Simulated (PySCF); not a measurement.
Gas-phase reaction: 3 Sb(CH3)3 → 3 SbH3 + CH3C(CH3)2CH3 + 2 C2H3 (vinyl)

Energies from PySCF (xtb for GFN2), thermal terms from the rigid-rotor harmonic-oscillator model, ideal gas at 1 bar. † marks an energy on the PBE0/def2-TZVP geometry and frequencies; other levels use their own. Open shells (unrestricted): C2H3 (vinyl) (multiplicity 2); the rest are closed-shell singlets. GFN2 has no spin-polarisation term. B3LYP is the form with VWN-RPA correlation. Sb: scalar-relativistic def2 core potential, no spin-orbit coupling. The harmonic model lacks anharmonicity and excited electronic states, which grow with temperature; levels with a mode under 35 cm⁻¹ are left out. Internal rotation in CH3C(CH3)2CH3 is treated as a harmonic vibration of one conformer, which makes the entropy rough. Soft modes under 120 cm⁻¹ make the harmonic entropy rough for Sb(CH3)3.

ΔH° and ΔS° at 298 K: B3LYP/def2-TZVP† 679 kJ, 398 J/K; BLYP/def2-TZVP† 656 kJ, 398 J/K; GFN2-xTB 681 kJ, 385 J/K; PBE/def2-SVP 682 kJ, 390 J/K.

**Question.** With the heat capacities included, give log10 K (1 bar) at 800, 1200, 1400, 1600, 2500 K from B3LYP/def2-TZVP†, BLYP/def2-TZVP†, GFN2-xTB, PBE/def2-SVP.

**Answer.** 
| T (K) | B3LYP/def2-TZVP† | BLYP/def2-TZVP† | GFN2-xTB | PBE/def2-SVP |
|---|---|---|---|---|
| 800 | -24.2 | -22.7 | -24.8 | -24.8 |
| 1200 | -9.8 | -8.8 | -10.2 | -10.3 |
| 1400 | -5.7 | -4.8 | -6.1 | -6.3 |
| 1600 | -2.7 | -1.9 | -3.0 | -3.2 |
| 2500 | 4.8 | 5.2 | 4.6 | 4.2 |
